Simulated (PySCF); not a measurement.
Gas-phase reaction: 3 vinylsilane + 2 CH3SiH2 = 5 CH3SiH + C3H8

Computed with PySCF and rigid-rotor harmonic-oscillator thermochemistry at 1 bar. † marks an energy on the PBE0/def2-TZVP geometry and frequencies; other levels use their own. CCSD(T) freezes the core. 6-31G* has spherical d functions here. Open shells (unrestricted): CH3SiH2 (multiplicity 2); the rest are closed-shell singlets. B3LYP is the form with VWN-RPA correlation. CH3SiH2, CH3SiH: computed as isolated molecules; such fragments, hydroxides, amides, oligomers or adducts are transient or little studied in the gas. CCSD(T) isn't extrapolated to the basis-set limit.

CCSD(T)/def2-TZVPP† gives ΔH°(298 K) = 370 kJ.

Problem. What do B3LYP/6-31G*, PBE0/def2-SVP†, CCSD(T)/def2-SVP† give?

Solution. B3LYP/6-31G*: 339 kJ; PBE0/def2-SVP†: 375 kJ; CCSD(T)/def2-SVP†: 356 kJ. For scale, ΔH°(298 K) is 370 kJ at this level, 337 kJ at ωB97M-V/def2-TZVP†, and runs from 295 to 479 kJ over the 20 levels computed.
